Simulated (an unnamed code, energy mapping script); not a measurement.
# Spin model of FeCl from collinear orders, part 2 of 3

Aim: the exchange couplings of FeCl from the energies of a few collinear orders, and the ordering temperature that they give.

LDA with U = 5.4 eV on Fe d, ortho-atomic projectors, cold occupations, SCF threshold 1e-05 eV, D3(BJ) dispersion; plane waves, U on orthogonalised atomic orbitals unless named otherwise, collinear spin, no spin–orbit coupling.

So far. Step 4 (Order 2: compensated +−, cell A of 4 atoms): The run ends antiferromagnetic, 16.97 meV a magnetic atom below the parallel order of its cell. Step 5 (Parallel start in cell B (4 atoms)): The run ends ferromagnetic. For each magnetic atom its energy differs from the parallel run of the first cell by -0.01 meV, an error that one common reference would have brought in.

## (6) Order 4: compensated +−, cell B of 4 atoms

This order reverses 6 of the 12 neighbours at 4.01 Å, 6 of the 6 neighbours at 5.68 Å and 12 of the 24 neighbours at 6.95 Å, counted for an average magnetic atom.

Contents of input.yaml:

```yaml
crystal:
  lattice:
    - [0.0, -2.839141712, -2.839141712]
    - [-2.839141712, 0.0, -2.839141712]
    - [2.839141712, 2.839141712, -5.678283424]
  atoms:
    - { symbol: Fe, position: [0.125, 0.125, 0.625], spin: 4.0 }
    - { symbol: Fe, position: [0.625, 0.625, 0.125], spin: -4.0 }
    - { symbol: Cl, position: [0.5, 0.5, 0.5] }
    - { symbol: Cl, position: [0.0, 0.0, 0.0] }
magnetization:
  spin_polarized: true
kpoints:
  mp_grid: { grid: [8, 8, 8] }
hamiltonian:
  xc: lda
  hubbard:
    sites:
      - { species: Fe, l: d, u_eff: 5.4 }
      - { site: 0, l: d, u_eff: 5.4, starting_ns: [{ spin: up, occupation_matrix: fe1_major }, { spin: down, occupation_matrix: fe1_minor }] }
      - { site: 1, l: d, u_eff: 5.4, starting_ns: [{ spin: up, occupation_matrix: fe1_minor }, { spin: down, occupation_matrix: fe1_major }] }
    projectors: ortho-atomic
    occupation_matrices:
      fe1_major:
        matrix:
          - [0.987, 0.0, 0.0, 0.0, 0.0]
          - [0.0, 0.987, 0.0, 0.0, 0.0]
          - [0.0, 0.0, 0.987, 0.0, 0.0]
          - [0.0, 0.0, 0.0, 0.987, 0.0]
          - [0.0, 0.0, 0.0, 0.0, 0.987]
      fe1_minor:
        matrix:
          - [0.968, 0.0, 0.0, 0.0, 0.0]
          - [0.0, 0.031, 0.0, 0.0, 0.0]
          - [0.0, 0.0, 0.031, 0.0, 0.0]
          - [0.0, 0.0, 0.0, 0.968, 0.0]
          - [0.0, 0.0, 0.0, 0.0, 0.031]
  dispersion: d3bj
scf:
  occupations: { method: cold, width: 0.05 }
  convergence: { dr2_threshold: 1.0e-05 }
output:
  eigenvalues: true
```

On the command line:

```console
$ dft run input.yaml --threads 4 --pin off --max-ram 8192MiB --backend cpu --events-out ev --progress --plain --runs-dir out
```

Numbers of over 12 decimals in the logs are rounded to 6 here.

Output:

```text
[...]
Crystal: 4 atoms, lattice volume = 91.542 Å³
Basis set: ecut = 420 eV, 1779 PW (Γ)
Bands: 33, of which v1, the nominal top of the filled ones, is band 23 counted from 1 (22 counted from 0)
Symmetry: 6 space group operations
[...]
k-points: 65 of 512 (time reversal used)
[...]
Starting moments: Σ|m| = 8 μB on 2 of 4 sites
[...]
k-point 0 ↑: bands = [... 19 lower, 4.5088, 4.5088, 5.3060, 5.3060, 6.2554, 8.8804, 10.7610, 11.2324, ... 6 higher]
  k-point 1 ↑: bands = [... 19 lower, 4.4896, 4.4896, 5.3242, 5.3242, 6.4019, 8.8297, 10.7507, 11.2343, ... 6 higher]
  k-point 2 ↑: bands = [... 19 lower, 4.4466, 4.4466, 5.3647, 5.3647, 6.7810, 8.6586, 10.7315, 11.2393, ... 6 higher]
  k-point 64 ↓: bands = [... 19 lower, 3.8483, 3.9513, 5.4048, 5.5183, 9.1419, 9.9577, 10.0956, 10.8398, ... 6 higher]
Occupation matrices written to <dir>
[key lines of the parts left out:]
SCF converged after 12 iterations
Magnetization: 0.0000 μB (23.0000 up, 23.0000 down)
Free energy (F): -10924.873360 eV
Fermi energy:    5.948429 eV
```

The job ended after 13 s (4 threads of Arm Neoverse V2, shared host; peak memory 0.59 GiB).

The run ends antiferromagnetic, 13.58 meV a magnetic atom below the parallel order of its cell.

## (7) Order 5: parallel, cell C of 6 atoms

A new cell needs its own zero of energy.

Contents of input.yaml:

```yaml
crystal:
  lattice:
    - [0.0, -2.839141712, -2.839141712]
    - [-5.678283424, 0.0, 0.0]
    - [2.839141712, 5.678283424, -2.839141712]
  atoms:
    - { symbol: Fe, position: [0.166666667, 0.416666667, 0.333333333], spin: 4.0 }
    - { symbol: Fe, position: [0.833333333, 0.083333333, 0.666666667], spin: 4.0 }
    - { symbol: Fe, position: [0.5, 0.75, 0.0], spin: 4.0 }
    - { symbol: Cl, position: [0.666666667, 0.666666667, 0.333333333] }
    - { symbol: Cl, position: [0.333333333, 0.333333333, 0.666666667] }
    - { symbol: Cl, position: [0.0, 0.0, 0.0] }
magnetization:
  spin_polarized: true
kpoints:
  mp_grid: { grid: [7, 7, 7] }
hamiltonian:
  xc: lda
  hubbard:
    sites:
      - { species: Fe, l: d, u_eff: 5.4 }
      - { site: 0, l: d, u_eff: 5.4, starting_ns: [{ spin: up, occupation_matrix: fe1_major }, { spin: down, occupation_matrix: fe1_minor }] }
      - { site: 1, l: d, u_eff: 5.4, starting_ns: [{ spin: up, occupation_matrix: fe1_major }, { spin: down, occupation_matrix: fe1_minor }] }
      - { site: 2, l: d, u_eff: 5.4, starting_ns: [{ spin: up, occupation_matrix: fe1_major }, { spin: down, occupation_matrix: fe1_minor }] }
    projectors: ortho-atomic
    occupation_matrices:
      fe1_major:
        matrix:
          - [0.987, 0.0, 0.0, 0.0, 0.0]
          - [0.0, 0.987, 0.0, 0.0, 0.0]
          - [0.0, 0.0, 0.987, 0.0, 0.0]
          - [0.0, 0.0, 0.0, 0.987, 0.0]
          - [0.0, 0.0, 0.0, 0.0, 0.987]
      fe1_minor:
        matrix:
          - [0.968, 0.0, 0.0, 0.0, 0.0]
          - [0.0, 0.031, 0.0, 0.0, 0.0]
          - [0.0, 0.0, 0.031, 0.0, 0.0]
          - [0.0, 0.0, 0.0, 0.968, 0.0]
          - [0.0, 0.0, 0.0, 0.0, 0.031]
  dispersion: d3bj
scf:
  occupations: { method: cold, width: 0.05 }
  convergence: { dr2_threshold: 1.0e-05 }
output:
  eigenvalues: true
```

Output:

```text
[...]
Crystal: 6 atoms, lattice volume = 137.313 Å³
Basis set: ecut = 420 eV, 2679 PW (Γ)
Bands: 49, of which v1, the nominal top of the filled ones, is band 35 counted from 1 (34 counted from 0)
Symmetry: 12 space group operations
[...]
k-points: 64 of 343 (time reversal used)
[...]
Starting moments: Σ|m| = 12 μB on 3 of 6 sites
[...]
k-point 0 ↑: bands = [... 31 lower, 3.4034, 3.9130, 3.9130, 4.1894, 4.1894, 4.9302, 4.9303, 4.9303, ... 10 higher]
  k-point 1 ↑: bands = [... 31 lower, 3.4020, 3.8726, 3.9375, 3.9870, 4.3924, 4.7447, 4.8626, 4.9233, ... 10 higher]
  k-point 2 ↑: bands = [... 31 lower, 3.4091, 3.8052, 3.8875, 3.8989, 4.4035, 4.5769, 4.6597, 4.8956, ... 10 higher]
  k-point 63 ↓: bands = [... 31 lower, 9.0844, 9.0844, 10.3940, 10.6885, 10.6885, 10.8813, 10.8813, 11.0248, ... 10 higher]
Occupation matrices written to <dir>
[key lines of the parts left out:]
SCF converged after 12 iterations
Magnetization: 9.0000 μB (39.0000 up, 30.0000 down)
Free energy (F): -16387.269327 eV
Fermi energy:    5.825575 eV
```

Elapsed: 33 s, on 4 threads; peak memory 0.9 GiB.

The run ends ferromagnetic. For each magnetic atom its energy differs from the parallel run of the first cell by -0.01 meV, an error that one common reference would have brought in.

## (8) Run 6 (uncompensated ++−; cell C, 6 atoms)

This order reverses 6.67 of the 12 neighbours at 4.01 Å, 2.67 of the 6 neighbours at 5.68 Å and 8 of the 24 neighbours at 6.95 Å, counted for an average magnetic atom.

Edit input.yaml of step 7 so:

```diff
@@ -8,3 +8,3 @@
     - { symbol: Fe, position: [0.833333333, 0.083333333, 0.666666667], spin: 4.0 }
-    - { symbol: Fe, position: [0.5, 0.75, 0.0], spin: 4.0 }
+    - { symbol: Fe, position: [0.5, 0.75, 0.0], spin: -4.0 }
     - { symbol: Cl, position: [0.666666667, 0.666666667, 0.333333333] }
@@ -23,3 +23,3 @@
       - { site: 1, l: d, u_eff: 5.4, starting_ns: [{ spin: up, occupation_matrix: fe1_major }, { spin: down, occupation_matrix: fe1_minor }] }
-      - { site: 2, l: d, u_eff: 5.4, starting_ns: [{ spin: up, occupation_matrix: fe1_major }, { spin: down, occupation_matrix: fe1_minor }] }
+      - { site: 2, l: d, u_eff: 5.4, starting_ns: [{ spin: up, occupation_matrix: fe1_minor }, { spin: down, occupation_matrix: fe1_major }] }
     projectors: ortho-atomic
```

Output:

```text
[...]
Crystal: 6 atoms, lattice volume = 137.313 Å³
Basis set: ecut = 420 eV, 2679 PW (Γ)
Bands: 49, of which v1, the nominal top of the filled ones, is band 35 counted from 1 (34 counted from 0)
Symmetry: 4 space group operations
[...]
k-points: 64 of 343 (time reversal used)
[...]
Starting moments: Σ|m| = 12 μB on 3 of 6 sites
[...]
k-point 0 ↑: bands = [... 31 lower, 4.3695, 4.4292, 4.6168, 5.3591, 5.4531, 6.1807, 9.7824, 10.2064, ... 10 higher]
  k-point 1 ↑: bands = [... 31 lower, 4.3108, 4.3445, 4.5794, 5.3465, 5.4754, 6.4156, 9.4784, 10.0635, ... 10 higher]
  k-point 2 ↑: bands = [... 31 lower, 4.0895, 4.2766, 4.4910, 5.3029, 5.5210, 6.9807, 9.0344, 9.3891, ... 10 higher]
  k-point 63 ↓: bands = [... 31 lower, 5.4768, 5.5592, 8.8186, 9.4445, 9.4865, 10.4635, 10.6117, 10.6545, ... 10 higher]
Occupation matrices written to <dir>
[key lines of the parts left out:]
SCF converged after 12 iterations
Magnetization: 3.0000 μB (36.0000 up, 33.0000 down)
Free energy (F): -16387.313395 eV
Fermi energy:    5.914902 eV
```

Wall time 31 s (4 threads); peak memory 0.93 GiB.

The run ends ferrimagnetic, 14.69 meV a magnetic atom below the parallel order of its cell.

## (9) Order 7: parallel, cell D of 6 atoms

The parallel order again, as the reference for this cell.

This run holds the same structure in another cell (b 5.678 → 4.015 Å, c 6.954 → 8.978 Å, α 114.1 → 102.9°, β 106.8 → 102.9°).

Contents of input.yaml:

```yaml
crystal:
  lattice:
    - [0.0, 2.839141712, 2.839141712]
    - [0.0, 2.839141712, -2.839141712]
    - [-8.517425136, -2.839141712, 0.0]
  atoms:
    - { symbol: Fe, position: [0.416666667, 0.916666667, 0.833333333], spin: 4.0 }
    - { symbol: Fe, position: [0.75, 0.25, 0.5], spin: 4.0 }
    - { symbol: Fe, position: [0.083333333, 0.583333333, 0.166666667], spin: 4.0 }
    - { symbol: Cl, position: [0.0, 0.0, 0.0] }
    - { symbol: Cl, position: [0.333333333, 0.333333333, 0.666666667] }
    - { symbol: Cl, position: [0.666666667, 0.666666667, 0.333333333] }
magnetization:
  spin_polarized: true
kpoints:
  mp_grid: { grid: [7, 7, 7] }
hamiltonian:
  xc: lda
  hubbard:
    sites:
      - { species: Fe, l: d, u_eff: 5.4 }
      - { site: 0, l: d, u_eff: 5.4, starting_ns: [{ spin: up, occupation_matrix: fe1_major }, { spin: down, occupation_matrix: fe1_minor }] }
      - { site: 1, l: d, u_eff: 5.4, starting_ns: [{ spin: up, occupation_matrix: fe1_major }, { spin: down, occupation_matrix: fe1_minor }] }
      - { site: 2, l: d, u_eff: 5.4, starting_ns: [{ spin: up, occupation_matrix: fe1_major }, { spin: down, occupation_matrix: fe1_minor }] }
    projectors: ortho-atomic
    occupation_matrices:
      fe1_major:
        matrix:
          - [0.987, 0.0, 0.0, 0.0, 0.0]
          - [0.0, 0.987, 0.0, 0.0, 0.0]
          - [0.0, 0.0, 0.987, 0.0, 0.0]
          - [0.0, 0.0, 0.0, 0.987, 0.0]
          - [0.0, 0.0, 0.0, 0.0, 0.987]
      fe1_minor:
        matrix:
          - [0.968, 0.0, 0.0, 0.0, 0.0]
          - [0.0, 0.031, 0.0, 0.0, 0.0]
          - [0.0, 0.0, 0.031, 0.0, 0.0]
          - [0.0, 0.0, 0.0, 0.968, 0.0]
          - [0.0, 0.0, 0.0, 0.0, 0.031]
  dispersion: d3bj
scf:
  occupations: { method: cold, width: 0.05 }
  convergence: { dr2_threshold: 1.0e-05 }
output:
  eigenvalues: true
```

Output:

```text
[...]
Crystal: 6 atoms, lattice volume = 137.313 Å³
Basis set: ecut = 420 eV, 2649 PW (Γ)
Bands: 49, of which v1, the nominal top of the filled ones, is band 35 counted from 1 (34 counted from 0)
Symmetry: 24 space group operations
[...]
k-points: 40 of 343 (time reversal used)
[...]
Starting moments: Σ|m| = 12 μB on 3 of 6 sites
[...]
k-point 0 ↑: bands = [... 31 lower, 3.7979, 3.7979, 3.7979, 4.0123, 4.0123, 4.9303, 4.9303, 4.9303, ... 10 higher]
  k-point 1 ↑: bands = [... 31 lower, 3.6198, 3.8773, 4.0135, 4.0135, 4.1543, 4.8567, 4.8969, 4.8969, ... 10 higher]
  k-point 2 ↑: bands = [... 31 lower, 3.6412, 3.7689, 4.2390, 4.2390, 4.2915, 4.7086, 4.8001, 4.8001, ... 10 higher]
  k-point 39 ↓: bands = [... 31 lower, 8.7520, 8.7520, 10.7139, 10.7139, 10.8876, 10.8876, 10.8913, 10.8914, ... 10 higher]
Occupation matrices written to <dir>
[key lines of the parts left out:]
SCF converged after 12 iterations
Magnetization: 9.0000 μB (39.0000 up, 30.0000 down)
Free energy (F): -16387.269296 eV
Fermi energy:    5.825154 eV
```

It took 21 s on 4 threads; peak memory 0.69 GiB; 81 s of CPU time.

The run ends ferromagnetic. For each magnetic atom its energy differs from the parallel run of the first cell by 0.00 meV, an error that one common reference would have brought in.

## (10) Order 8: uncompensated ++−, cell D of 6 atoms

This order reverses 5.33 of the 12 neighbours at 4.01 Å, 1.33 of the 6 neighbours at 5.68 Å and 16 of the 24 neighbours at 6.95 Å, counted for an average magnetic atom.

Edit input.yaml of step 9 so:

```diff
@@ -8,3 +8,3 @@
     - { symbol: Fe, position: [0.75, 0.25, 0.5], spin: 4.0 }
-    - { symbol: Fe, position: [0.083333333, 0.583333333, 0.166666667], spin: 4.0 }
+    - { symbol: Fe, position: [0.083333333, 0.583333333, 0.166666667], spin: -4.0 }
     - { symbol: Cl, position: [0.0, 0.0, 0.0] }
@@ -23,3 +23,3 @@
       - { site: 1, l: d, u_eff: 5.4, starting_ns: [{ spin: up, occupation_matrix: fe1_major }, { spin: down, occupation_matrix: fe1_minor }] }
-      - { site: 2, l: d, u_eff: 5.4, starting_ns: [{ spin: up, occupation_matrix: fe1_major }, { spin: down, occupation_matrix: fe1_minor }] }
+      - { site: 2, l: d, u_eff: 5.4, starting_ns: [{ spin: up, occupation_matrix: fe1_minor }, { spin: down, occupation_matrix: fe1_major }] }
     projectors: ortho-atomic
```

Output:

```text
[...]
Crystal: 6 atoms, lattice volume = 137.313 Å³
Basis set: ecut = 420 eV, 2649 PW (Γ)
Bands: 49, of which v1, the nominal top of the filled ones, is band 35 counted from 1 (34 counted from 0)
Symmetry: 8 space group operations
[...]
k-points: 40 of 343 (time reversal used)
[...]
Starting moments: Σ|m| = 12 μB on 3 of 6 sites
[...]
k-point 0 ↑: bands = [... 31 lower, 4.5270, 4.5826, 4.5826, 5.2954, 5.3124, 6.1827, 8.7420, 8.8796, ... 10 higher]
  k-point 1 ↑: bands = [... 31 lower, 4.4618, 4.5783, 4.5783, 5.3125, 5.3159, 6.3008, 8.5524, 8.8796, ... 10 higher]
  k-point 2 ↑: bands = [... 31 lower, 4.3336, 4.5686, 4.5686, 5.3128, 5.3450, 6.6193, 8.1283, 8.8578, ... 10 higher]
  k-point 39 ↓: bands = [... 31 lower, 5.4577, 5.5687, 8.4580, 9.0400, 9.3168, 10.6227, 10.8046, 10.8448, ... 10 higher]
Occupation matrices written to <dir>
[key lines of the parts left out:]
SCF converged after 12 iterations
Magnetization: 3.0000 μB (36.0000 up, 33.0000 down)
Free energy (F): -16387.303362 eV
Fermi energy:    5.915629 eV
```

Elapsed: 22 s, on 4 threads; peak memory 0.72 GiB.

The run ends ferrimagnetic, 11.36 meV a magnetic atom below the parallel order of its cell.

[end of part 2 of 3]

[Logs and program files are shortened in this print: banners, set-up blocks, solver, clock and traceback lines can be left out without a mark of their own.]

[Logs are printed without paths, hosts, clocks, repeated set-up lines and the standing remarks that a program may print on its own settings, such as how far it seeks lower states.]

[Hosts, paths, dates, database ids (printed as entryN), source tags and the programs' standing remarks are cut or masked in the printed files.]

[Where a cell is said to come from a database of computed structures, the database is the Materials Project.]
